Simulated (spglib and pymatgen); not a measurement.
# Cu3Sn: a form to analyse

Space group Pmmn, origin choice 1 (No. 59); a = 4.3237 Å, b = 5.4325 Å, c = 4.7646 Å, α = 90.00°, β = 90.00°, γ = 90.00°

```
atom  site  symmetry       x       y       z
----  ----  --------  ------  ------  ------
Cu      2b       mm2  0.5000  0.0000  0.3010
Cu      4e       m..  0.0000  0.2495  0.1558
Sn      2a       mm2  0.0000  0.0000  0.6588
```

Problem. Which lines does a powder of this crystal give with Cu Kα radiation (λ = 1.54184 Å)?

Solution. Simulated powder pattern, Cu Kα, λ = 1.54184 Å (kinematic, ideal powder, no thermal factors, no anomalous dispersion; the 30 strongest lines at most, above 1 %, up to 2θ = 90°):

| 2θ (°) | d (Å) | I/Imax (%) | hkl |
|---|---|---|---|
| 24.86 | 3.582 | 3.3 | (011) |
| 26.34 | 3.383 | 6.2 | (110) |
| 27.86 | 3.202 | 5.6 | (101) |
| 32.46 | 2.758 | 5.2 | (111) |
| 32.98 | 2.716 | 1.7 | (020) |
| 37.76 | 2.382 | 12 | (002) |
| 38.14 | 2.360 | 25 | (021) |
| 41.39 | 2.182 | 3.4 | (012) |
| 41.78 | 2.162 | 39 | (200) |
| 43.37 | 2.087 | 50 | (102) |
| 43.70 | 2.071 | 100 | (121) |
| 49.23 | 1.851 | 1.1 | (211) |
| 50.99 | 1.791 | 1.1 | (022) |
| 57.57 | 1.601 | 6.6 | (202) |
| 57.85 | 1.594 | 14 | (221) |
| 58.56 | 1.576 | 1.0 | (131) |
| 60.27 | 1.536 | 2.2 | (212) |
| 64.86 | 1.438 | 1.5 | (113) |
| 68.43 | 1.371 | 15 | (023) |
| 69.17 | 1.358 | 7.9 | (040) |
| 77.39 | 1.233 | 8.2 | (302) |
| 77.63 | 1.230 | 16 | (321) |
| 80.66 | 1.191 | 1.2 | (004) |
| 81.60 | 1.180 | 2.2 | (042) |
| 83.49 | 1.158 | 17 | (223) |
| 84.19 | 1.150 | 9.0 | (240) |
| 84.34 | 1.148 | 5.4 | (104) |
| 85.26 | 1.138 | 13 | (142) |
| 86.65 | 1.124 | 1.6 | (114) |

Structure: Materials Project mp-581786, relaxed with DFT. Analysis: spglib and pymatgen, 0.01 Å.
